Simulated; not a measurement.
# imidazolate, between Au atomic chains

Wanted: the relaxed junction, T(E), conductance and thermopower.

Calculated with an electronic-structure code; DFT PBE, plane waves, PAW; relaxation of a junction, electrodes held but for their tips, in the first sound run; inputs show where later runs differ.

### 1. Set-up

The cell holds 20 atoms: 12 Au, 2 N, 3 C and 3 H. Its edges and angles: a = 10.470 Å, b = 7.000 Å, c = 34.795 Å, α = 90.0°, β = 90.0°, γ = 90.0°. Electrodes: Au atomic chain; the apex atoms were set 6.195 Å apart; the free molecule is c1c[nH]cn1. Regions: lower lead, 6 atoms (6 Au); bridge, 8 atoms (2 N, 3 C and 3 H); upper lead, 6 atoms (6 Au). Vacuum lies along a and b. The structure is stacked along c, and the current runs across the ab planes.

### 2. Relaxing the junction

The bridge and the electrodes' tips relax, while 8 atoms stay at the lead's spacing, so that the ends still repeat as a lead. A lower cutoff serves here, since only the geometry is wanted.

The input, input.yaml:

```yaml
crystal:
  lattice:
    - [10.47, 0.0, 0.0]
    - [0.0, 7.0, 0.0]
    - [0.0, 0.0, 34.794782663]
  atoms:
    - { symbol: Au, position: [0.420176211, 0.50000008, 0.0] }
    - { symbol: Au, position: [0.420176211, 0.50000008, 0.074723847] }
    - { symbol: Au, position: [0.420176211, 0.50000008, 0.149447693] }
    - { symbol: Au, position: [0.420176211, 0.50000008, 0.22417154] }
    - { symbol: Au, position: [0.420176211, 0.50000008, 0.298895386] }
    - { symbol: Au, position: [0.420176211, 0.50000008, 0.373619233] }
    - { symbol: "N", position: [0.48644939, 0.500000092, 0.427453801] }
    - { symbol: C, position: [0.413871196, 0.500000034, 0.460075758] }
    - { symbol: "N", position: [0.485307556, 0.500000046, 0.491092924] }
    - { symbol: C, position: [0.608799679, 0.500000035, 0.477996812] }
    - { symbol: C, position: [0.611792348, 0.500000146, 0.438497852] }
    - { symbol: H, position: [0.31056674, 0.499999993, 0.459426418] }
    - { symbol: H, position: [0.688803631, 0.499999854, 0.497697888] }
    - { symbol: H, position: [0.68943326, 0.50000012, 0.418046309] }
    - { symbol: Au, position: [0.420176211, 0.50000008, 0.551656921] }
    - { symbol: Au, position: [0.420176211, 0.50000008, 0.626380767] }
    - { symbol: Au, position: [0.420176211, 0.50000008, 0.701104614] }
    - { symbol: Au, position: [0.420176211, 0.50000008, 0.77582846] }
    - { symbol: Au, position: [0.420176211, 0.50000008, 0.850552307] }
    - { symbol: Au, position: [0.420176211, 0.50000008, 0.925276153] }
kpoints:
  mp_grid: { grid: [1, 1, 1] }
scf:
  occupations: { method: fermi_dirac, width: 0.1 }
hamiltonian:
  xc: pbe
relax:
  constraints: [{ sites: [0, 1, 2, 3, 16, 17, 18, 19] }]
  f_tol: 0.07
  max_steps: 30
basis:
  ecutwfc: "340 eV"
```

Launch:

```bash
> dft run input.yaml --threads 8 --pin off --max-ram 16384MiB --backend cpu --events-out ev --progress --plain --runs-dir out
```

Numbers of over 12 decimals in the logs are rounded to 6 here.

Log:

```text
Warning: the atoms were moved onto the symmetric positions of the space group found under crystal.symmetry.tolerance 1.0e-5 (fractional; no operation is sought that the atoms, as they stand in a round, miss by more than twice it, and no atom is moved by as much as it), and the run uses the moved positions. Before a round's move an operation carried an atom to 2.94e-6 Å from where it should land, the largest such dist [...]
Warning: basis.ecutwfc = 340 eV is below the records' recommended 420 eV, and the density's cutoff is lower with it unless basis.ecutrho_ratio is high enough to keep the records' density cutoff: compare with a run at a higher cutoff
Engine: dft, aarch64-unknown-linux-gnu
Pseudopotentials: kind: paw
Pseudopotential: Au, paw, valence charge 19, recommended cutoff 420 eV (normal), Au.paw
Pseudopotential: N, paw, valence charge 5, recommended cutoff 420 eV (normal), N.paw
Pseudopotential: C, paw, valence charge 4, recommended cutoff 420 eV (normal), C.paw
Pseudopotential: H, paw, valence charge 1, recommended cutoff 420 eV (normal), H.paw
Functional definition: PBE
  parameter kappa = 0.804
  parameter beta = 0.066725
  exchange = pbe_x(kappa = kappa, mu = beta*pi^2/3)
  correlation = pbe_c(beta = beta)
Crystal: 20 atoms, lattice volume = 2550.110 Å³
Basis set: ecut = 340 eV, 36315 PW (Γ), exchange–correlation on 128×90×432 points (8 copies of the dense FFT grid, shifted against one another)
Bands: 152, of which v1, the nominal top of the filled ones, is band 127 counted from 1 (126 counted from 0)
Symmetry: 2 space group operations
Space group: Pm (ITA 6), of the structure as read, at distance tolerance 1.4e-4 Å
k-points: 1
Non-local potential: Au, projectors of the file, l = 0: 3, l = 1: 2, l = 2: 2, l = 3: 1
Non-local potential: N, projectors of the file, l = 0: 2, l = 1: 2, l = 2: 1
Non-local potential: C, projectors of the file, l = 0: 2, l = 1: 2, l = 2: 1
Non-local potential: H, projectors of the file, l = 0: 2, l = 1: 1
PAW form: soft (Blöchl's): semilocal exchange-correlation on the pseudo side does not see the compensation charge
PAW one-centre angular grid: Au, 590 points (default); XC on 64 Gauss nodes
PAW one-centre angular grid: N, 110 points (default); XC on 64 Gauss nodes
PAW one-centre angular grid: C, 110 points (default); XC on 64 Gauss nodes
PAW one-centre angular grid: H, 110 points (default); XC on 64 Gauss nodes
Initial density: superposition of atomic densities (neutral atoms: chi_scale 0, normalization atom), corrected by the library's trained network
Initial wavefunctions: pseudopotential atomic-orbital guess
Functional: x = pbe(κ = 0.804, μ = 0.219515), c = pbe(β = 0.066725)
SCF iter   1: F=—  HF=-159342.615055 eV  |F-HF|=—  |Δ(HF+E_count)|=         —  Δρ=5.09e-3  dr2=3.34e0  ethr=1.77e-3  ⟨swp⟩=9.0  Hψ=690  notcnv=0  defer=5
preconditioner: auto → LDOS  [insulator: Δε(μ)=0.258 eV  Ē_g=6.952 eV  σ=0.100 eV  W_gap=0.54  n_scr=262 (ndim 8)  ℏωp=9.2 eV  f_vac=0.763  D(μ)=12.67/eV (n_scr^D=34)  ε∞_Penn≈2.7  β→1.0]
SCF iter   2: F=—  HF=-159342.490156 eV  |F-HF|=—  |Δ(HF+E_count)|=   1.25e-1  Δρ=3.11e-3  dr2=3.02e-1  ethr=1.32e-3  ⟨swp⟩=2.0  Hψ=263  notcnv=0  defer=13
SCF iter   3: F=—  HF=-159342.479783 eV  |F-HF|=—  |Δ(HF+E_count)|=   1.04e-2  Δρ=1.87e-3  dr2=1.72e-1  ethr=1.19e-4  ⟨swp⟩=2.0  Hψ=266  notcnv=0  defer=13
SCF iter   4: F=—  HF=-159342.455094 eV  |F-HF|=—  |Δ(HF+E_count)|=   2.47e-2  Δρ=4.79e-4  dr2=1.54e-2  ethr=6.81e-5  ⟨swp⟩=2.0  Hψ=211  notcnv=0  defer=13
SCF iter   5: F=—  HF=-159342.457180 eV  |F-HF|=—  |Δ(HF+E_count)|=   2.09e-3  Δρ=2.41e-4  dr2=5.20e-3  ethr=6.07e-6  ⟨swp⟩=2.0  Hψ=217  notcnv=0  defer=13
SCF iter   6: F=—  HF=-159342.457894 eV  |F-HF|=—  |Δ(HF+E_count)|=   7.15e-4  Δρ=1.04e-4  dr2=1.02e-3  ethr=2.05e-6  ⟨swp⟩=1.0  Hψ=139  notcnv=0  defer=13
SCF iter   7: F=—  HF=-159342.457984 eV  |F-HF|=—  |Δ(HF+E_count)|=   8.93e-5  Δρ=5.00e-5  dr2=1.68e-4  ethr=4.03e-7  ⟨swp⟩=2.0  Hψ=176  notcnv=0  defer=13
SCF iter   8: F=-159342.458061 eV  HF=-159342.458065 eV  |F-HF|=4.33e-6  |Δ(HF+E_count)|=   8.12e-5  Δρ=2.48e-5  dr2=4.24e-5  ethr=3.95e-8  ⟨swp⟩=3.0  Hψ=562  notcnv=0
SCF 1 converged in 8 iterations: F = -159342.458061 eV  dr2 = 4.24e-5
  greatest PAW one-centre occupation: 1.001 electrons in one spin orbital (limit 2), on the Au atom at site 5 (counted from 0), in its partial waves of l = 0
relax step   1: F+E_penalty+E_count = -159342.45806058 eV  Δ(F+E_penalty+E_count) = +0.000e0 eV  max|allowed force component| = 1.516e0 eV/Å  Δτ_max = 0.0000 Å  (8 SCF iters, dr2 threshold 1.00e-4 eV, accepted)
Initial density: handed on by an earlier stage of this run
Initial wavefunctions: those handed on with the density
iter 1 solved again at ethr=1.20e-4 eV; its pass at ethr=3.10e-3 eV (dr2=3.03e-1 eV) is discarded
SCF iter   1: F=—  HF=-159342.765207 eV  |F-HF|=—  |Δ(HF+E_count)|=         —  Δρ=3.91e-3  dr2=2.58e-1  ethr=1.20e-4  ⟨swp⟩=2.0  Hψ=509  notcnv=0  defer=13
preconditioner: auto → LDOS  [insulator: Δε(μ)=0.259 eV  Ē_g=6.908 eV  σ=0.100 eV  W_gap=0.57  n_scr=262 (ndim 8)  ℏωp=9.2 eV  f_vac=0.765  D(μ)=14.44/eV (n_scr^D=38)  ε∞_Penn≈2.8  β→1.0]
SCF iter   2: F=—  HF=-159342.758270 eV  |F-HF|=—  |Δ(HF+E_count)|=   6.94e-3  Δρ=1.85e-3  dr2=1.74e-1  ethr=1.02e-4  ⟨swp⟩=3.0  Hψ=268  notcnv=0  defer=13
SCF iter   3: F=—  HF=-159342.714857 eV  |F-HF|=—  |Δ(HF+E_count)|=   4.34e-2  Δρ=4.67e-4  dr2=1.07e-2  ethr=6.86e-5  ⟨swp⟩=2.0  Hψ=262  notcnv=0  defer=13
SCF iter   4: F=—  HF=-159342.714644 eV  |F-HF|=—  |Δ(HF+E_count)|=   2.13e-4  Δρ=1.49e-4  dr2=1.52e-3  ethr=4.23e-6  ⟨swp⟩=2.0  Hψ=224  notcnv=0  defer=13
SCF iter   5: F=—  HF=-159342.714618 eV  |F-HF|=—  |Δ(HF+E_count)|=   2.56e-5  Δρ=6.48e-5  dr2=3.66e-4  ethr=6.02e-7  ⟨swp⟩=2.0  Hψ=215  notcnv=0  defer=13
SCF iter   6: F=—  HF=-159342.714687 eV  |F-HF|=—  |Δ(HF+E_count)|=   6.90e-5  Δρ=3.57e-5  dr2=1.10e-4  ethr=1.45e-7  ⟨swp⟩=2.0  Hψ=206  notcnv=0  defer=13
SCF iter   7: F=-159342.714699 eV  HF=-159342.714709 eV  |F-HF|=9.76e-6  |Δ(HF+E_count)|=   2.20e-5  Δρ=1.66e-5  dr2=2.26e-5  ethr=3.95e-8  ⟨swp⟩=3.0  Hψ=520  notcnv=0
SCF 2 converged in 7 iterations: F = -159342.714699 eV  dr2 = 2.26e-5
relax step   2: F+E_penalty+E_count = -159342.71469934 eV  Δ(F+E_penalty+E_count) = -2.566e-1 eV  max|allowed force component| = 8.106e-1 eV/Å  Δτ_max = 0.1926 Å  (7 SCF iters, dr2 threshold 1.00e-4 eV, accepted)
SCF iter   1: F=—  HF=-159342.869673 eV  |F-HF|=—  |Δ(HF+E_count)|=         —  Δρ=2.54e-3  dr2=1.76e-1  ethr=6.00e-4  ⟨swp⟩=4.0  Hψ=340  notcnv=0  defer=13
preconditioner: auto → LDOS  [insulator: Δε(μ)=0.299 eV  Ē_g=6.907 eV  σ=0.100 eV  W_gap=0.62  n_scr=262 (ndim 8)  ℏωp=9.2 eV  f_vac=0.764  D(μ)=13.05/eV (n_scr^D=34)  ε∞_Penn≈2.8  β→1.0]
SCF iter   2: F=—  HF=-159342.866818 eV  |F-HF|=—  |Δ(HF+E_count)|=   2.86e-3  Δρ=1.47e-3  dr2=1.09e-1  ethr=6.97e-5  ⟨swp⟩=2.0  Hψ=294  notcnv=0  defer=13
SCF iter   3: F=—  HF=-159342.837951 eV  |F-HF|=—  |Δ(HF+E_count)|=   2.89e-2  Δρ=3.32e-4  dr2=6.04e-3  ethr=4.31e-5  ⟨swp⟩=2.0  Hψ=239  notcnv=0  defer=13
SCF iter   4: F=—  HF=-159342.838684 eV  |F-HF|=—  |Δ(HF+E_count)|=   7.33e-4  Δρ=1.14e-4  dr2=8.91e-4  ethr=2.39e-6  ⟨swp⟩=2.0  Hψ=239  notcnv=0  defer=13
SCF iter   5: F=—  HF=-159342.838675 eV  |F-HF|=—  |Δ(HF+E_count)|=   8.75e-6  Δρ=5.44e-5  dr2=2.59e-4  ethr=3.52e-7  ⟨swp⟩=2.0  Hψ=223  notcnv=0  defer=13
SCF iter   6: F=—  HF=-159342.838743 eV  |F-HF|=—  |Δ(HF+E_count)|=   6.85e-5  Δρ=2.76e-5  dr2=5.22e-5  ethr=1.02e-7  ⟨swp⟩=2.0  Hψ=182  notcnv=0  defer=13
SCF iter   7: F=-159342.838747 eV  HF=-159342.838751 eV  |F-HF|=4.22e-6  |Δ(HF+E_count)|=   7.28e-6  Δρ=1.32e-5  dr2=1.22e-5  ethr=1.62e-8  ⟨swp⟩=5.0  Hψ=487  notcnv=0
SCF 3 converged in 7 iterations: F = -159342.838747 eV  dr2 = 1.22e-5
relax step   3: F+E_penalty+E_count = -159342.83874654 eV  Δ(F+E_penalty+E_count) = -1.240e-1 eV  max|allowed force component| = 3.962e-1 eV/Å  Δτ_max = 0.1961 Å  (7 SCF iters, dr2 threshold 4.11e-5 eV, accepted)
[...]
relax step   4: F+E_penalty+E_count = -159342.93961829 eV  Δ(F+E_penalty+E_count) = -1.009e-1 eV  max|allowed force component| = 2.739e-1 eV/Å  Δτ_max = 0.1958 Å  (7 SCF iters, dr2 threshold 3.75e-5 eV, accepted)
[...]
relax step   5: F+E_penalty+E_count = -159343.01499489 eV  Δ(F+E_penalty+E_count) = -7.538e-2 eV  max|allowed force component| = 1.638e-1 eV/Å  Δτ_max = 0.2000 Å  (7 SCF iters, dr2 threshold 1.79e-5 eV, accepted)
[...]
relax step   6: F+E_penalty+E_count = -159343.03415890 eV  Δ(F+E_penalty+E_count) = -1.916e-2 eV  max|allowed force component| = 1.470e-1 eV/Å  Δτ_max = 0.1835 Å  (7 SCF iters, dr2 threshold 9.59e-6 eV, accepted)
[...]
relax step   7: F+E_penalty+E_count = -159343.03581551 eV  Δ(F+E_penalty+E_count) = -1.657e-3 eV  max|allowed force component| = 6.273e-2 eV/Å  Δτ_max = 0.0253 Å  (5 SCF iters, dr2 threshold 7.73e-6 eV, accepted)
iter 1 solved again at ethr=5.86e-10 eV; its pass at ethr=3.10e-3 eV (dr2=1.48e-6 eV) is discarded
SCF iter   1: F=—  HF=-159343.035712 eV  |F-HF|=—  |Δ(HF+E_count)|=         —  Δρ=5.96e-6  dr2=1.48e-6  ethr=5.86e-10  ⟨swp⟩=1.0  Hψ=358  notcnv=0  defer=13
preconditioner: auto → LDOS  [insulator: Δε(μ)=0.357 eV  Ē_g=6.874 eV  σ=0.100 eV  W_gap=0.69  n_scr=262 (ndim 8)  ℏωp=9.2 eV  f_vac=0.764  D(μ)=11.94/eV (n_scr^D=30)  ε∞_Penn≈2.8  β→1.0]
SCF iter   2: F=—  HF=-159343.035817 eV  |F-HF|=—  |Δ(HF+E_count)|=   1.05e-4  Δρ=5.51e-6  dr2=1.73e-6  ethr=5.86e-10  ⟨swp⟩=2.0  Hψ=255  notcnv=0  defer=13
SCF iter   3: F=—  HF=-159343.035816 eV  |F-HF|=—  |Δ(HF+E_count)|=   2.87e-7  Δρ=1.76e-6  dr2=1.96e-7  ethr=5.86e-10  ⟨swp⟩=2.0  Hψ=250  notcnv=0  defer=13
SCF iter   4: F=-159343.035816 eV  HF=-159343.035816 eV  |F-HF|=6.81e-9  |Δ(HF+E_count)|=   3.17e-8  Δρ=8.00e-7  dr2=3.29e-8  ethr=3.95e-11  ⟨swp⟩=4.0  Hψ=485  notcnv=0
SCF 8 converged in 4 iterations: F = -159343.035816 eV  dr2 = 3.29e-8
relax step   8: F+E_penalty+E_count = -159343.03581644 eV  Δ(F+E_penalty+E_count) = -9.254e-7 eV  max|allowed force component| = 6.236e-2 eV/Å  Δτ_max = 0.0000 Å  (4 SCF iters, accepted)
SCF converged after 4 iterations
Free energy (F): -159343.035816 eV
Harris-Foulkes:  -159343.035816 eV  (|F-HF|=6.81e-9)
Internal energy: -159342.593137 eV  (E = F + TS)
E sigma→0 (E₀):  -159342.814477 eV
Entropy (-TS):   -0.442680 eV (-22.134 meV/atom)
Fermi energy:    -3.943767 eV
--- Per-component energies (eV) ---
  E_band       = -7799.557654
  E_kinetic    = 7840.933779
  E_local      = -80355.302081  (includes V_loc(G=0)·N_el)
  E_nonlocal   = 1071.979571
  E_hartree    = 35847.328014
  E_xc         = -2999.956246
  E_vxc        = -3627.596676  (∫ρ·V_xc dr)
  E_paw        = -117046.158728  (= ΣΔE_a)
  E_vpaw       = -4424.257574  (= ΣTr[D̂ρ^β])
  E_aug_tail   = 0.038698  (compensation charges beyond the density's cutoff)
  E_ewald      = -3701.456144
  E_smearing   = -0.442680  (= −TS)
  E_closure    = 0.000000  (closes the sum)
  Σ components = -159343.035816   (vs F -159343.035816, Δ=0.00e0)
--- Forces (eV/Å), atoms counted from 1 ---
  atom   1  Au    -0.00930224     0.00000000     0.10672547
  atom   2  Au     0.00498586    -0.00000000    -0.12820942
  atom   3  Au     0.06128283    -0.00000000     0.15891565
  atom   4  Au    -0.06801719     0.00000000     0.48939043
  atom   5  Au    -0.00337572     0.00000000     0.00067488
  atom   6  Au    -0.00458361     0.00000000     0.00288177
  atom   7  N      0.01567065    -0.00000000    -0.02150984
  atom   8  C      0.02176610    -0.00000000     0.00836431
  atom   9  N      0.00269972    -0.00000000    -0.00022287
  atom  10  C      0.00831125    -0.00000000     0.06236384
  atom  11  C     -0.00417981     0.00000000    -0.05655892
  atom  12  H     -0.00122301     0.00000000    -0.00228206
  atom  13  H     -0.00223294     0.00000000    -0.00380153
  atom  14  H     -0.00465898     0.00000000     0.00866381
  atom  15  Au    -0.00967370     0.00000000     0.00559004
  atom  16  Au     0.00321064    -0.00000000     0.00320908
  atom  17  Au    -0.06680613     0.00000000    -0.49587916
  atom  18  Au     0.05889269    -0.00000000    -0.15973951
  atom  19  Au     0.00595604    -0.00000000     0.12825950
  atom  20  Au    -0.00870436     0.00000000    -0.10682651
  max |Σ_I F_I| component: 1.81e-5 eV/Å
--- Relaxed structure (8 steps of the walk, 8 accepted, 0 SCFs on fresh bases) ---
  F+E_penalty+E_count = -159343.03581644 eV   max|allowed force component| = 6.236e-2 eV/Å
  atoms:
    - { symbol: Au, position: [0.420176, 0.500000, 0.0] }
    - { symbol: Au, position: [0.420176, 0.500000, 0.074724] }
    - { symbol: Au, position: [0.420176, 0.500000, 0.149447693] }
    - { symbol: Au, position: [0.420176, 0.500000, 0.22417154] }
    - { symbol: Au, position: [0.500808, 0.500000, 0.297514] }
    - { symbol: Au, position: [0.447093, 0.500000, 0.371307] }
    - { symbol: N, position: [0.486253, 0.500000, 0.430340] }
    - { symbol: C, position: [0.413290, 0.500000, 0.462565] }
    - { symbol: N, position: [0.486796, 0.500000, 0.494693] }
    - { symbol: C, position: [0.611963, 0.500000, 0.482149] }
    - { symbol: C, position: [0.611660, 0.500000, 0.442688] }
    - { symbol: H, position: [0.309745, 0.500000, 0.462657] }
    - { symbol: H, position: [0.691498, 0.500000, 0.502100] }
    - { symbol: H, position: [0.690846, 0.500000, 0.422606] }
    - { symbol: Au, position: [0.447818, 0.500000, 0.553711] }
    - { symbol: Au, position: [0.500245, 0.500000, 0.627616] }
    - { symbol: Au, position: [0.420176, 0.500000, 0.701105] }
    - { symbol: Au, position: [0.420176, 0.500000, 0.77582846] }
    - { symbol: Au, position: [0.420176, 0.500000, 0.850552307] }
    - { symbol: Au, position: [0.420176, 0.500000, 0.925276153] }
```

Wall time 20 s (8 threads of Arm Neoverse V2, shared host); peak memory 1.4 GiB.

This run has no spin polarisation although its electron count is odd.

Step by step:

```tsv
step	energy less that of the first step (eV)	largest force component (eV/Å)
1	0.0000	1.5165
2	-0.2566	0.8106
3	-0.3807	0.3962
4	-0.4816	0.2739
5	-0.5569	0.1638
6	-0.5761	0.1470
7	-0.5778	0.0627
8	-0.5778	0.0624
```

The run keeps the 2 symmetry operations that it works with, so distortions that break them were not tested.

The atoms that moved most (Å):

```tsv
atom	dx	dy	dz	length
Au5	0.844	0.000	-0.048	0.846
Au16	0.838	0.000	0.043	0.839
Au15	0.289	0.000	0.071	0.298
Au6	0.282	0.000	-0.080	0.293
H14	0.015	0.000	0.159	0.159
H13	0.028	0.000	0.153	0.156
C10	0.033	0.000	0.144	0.148
C11	-0.001	0.000	0.146	0.146
```

This step gave:

* energy at zero smearing: -159342.8145 eV

The largest force component on a free atom ends at 0.062 eV/Å, under the limit of 0.07. The apex atoms end 6.35 Å apart, and their nearest bridge atoms lie at 2.09 Å (Au–N) and 2.09 Å (Au–N).

[end of part 1 of 3]

[Logs are printed without paths, hosts, clocks, repeated set-up lines and the standing remarks that a program may print on its own settings, such as how far it seeks lower states.]

[Hosts, paths, dates, database ids (printed as entryN), source tags and the programs' standing remarks are cut or masked in the printed files.]
